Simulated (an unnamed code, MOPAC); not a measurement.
Potential energy surface of H2B (cation, charge +1), singlet: symmetric bend, bond length relaxed. Scanned: H-B-H angle. Other coordinates (B-H bond length) were minimised at B3LYP/def2-TZVP.

Cartesian coordinates as functions of the variables (Å; names that start with a are angles):
```
B  0  0  0
H  r*sin(a/2)  0  r*cos(a/2)
H  -r*sin(a/2)  0  r*cos(a/2)
```

Methods: AM1, restricted, heats of formation (MOPAC); RKS-PBE0/def2-TZVP = unnamed code with restricted PBE0/def2-TZVP; MP2/def2-TZVP = MP2 on RHF/def2-TZVP, frozen core (unnamed code); PM6, restricted, heats of formation (MOPAC); NEVPT2/def2-TZVP = unnamed code with SC NEVPT2 on CASSCF(4,6)/def2-TZVP, frozen core; FCI/def2-TZVP = full CI/def2-TZVP, frozen core (unnamed code).

Energies in kcal/mol, each method relative to its own lowest point.

| a / ° | AM1 | RKS-PBE0/def2-TZVP | MP2/def2-TZVP | PM6 | NEVPT2/def2-TZVP | FCI/def2-TZVP |
|---|---|---|---|---|---|---|
| 180 | 0.0 | 0.0 | 0.0 | 0.0 | 0.0 | 0.0 |
| 169.80 | 0.9 | 0.8 | 0.8 | 0.7 | 0.8 | 0.8 |
| 157.84 | 4.1 | 3.7 | 3.8 | 3.5 | 3.6 | 3.8 |
| 148.53 | 8.3 | 7.5 | 7.8 | 7.0 | 7.3 | 7.6 |
| 137.80 | 15.1 | 13.7 | 14.1 | 12.7 | 13.4 | 13.8 |
| 128.83 | 22.3 | 20.3 | 21.0 | 18.9 | 20.0 | 20.5 |
| 122.02 | 28.7 | 26.3 | 27.3 | 24.4 | 26.0 | 26.5 |
| 112.43 | 39.4 | 36.3 | 37.6 | 33.6 | 35.9 | 36.6 |
| 98.74 | 58.2 | 54.0 | 55.9 | 49.6 | 53.5 | 54.4 |
| 88.51 | 75.6 | 70.1 | 72.7 | 63.8 | 69.6 | 70.5 |
| 82.16 | — | 81.4 | 84.5 | — | 80.9 | 82.0 |
| 68.70 | — | 109.2 | 113.8 | — | 108.6 | 109.7 |

Question: Order the methods in the basis of the full CI by their root-mean-square error against it, after the best constant shift.

Answer: RKS-PBE0/def2-TZVP 0.19, NEVPT2/def2-TZVP 0.37, MP2/def2-TZVP 1.22 (kcal/mol).

Dashes: no converged value, or the column stops at the first point that the program doubted or that broke a chosen test of continuity, which isn't proof of a fault.

The scan ran from 180.0 to 60.0; beyond the range shown the relaxed coordinates jump or full CI changes its symmetry label.
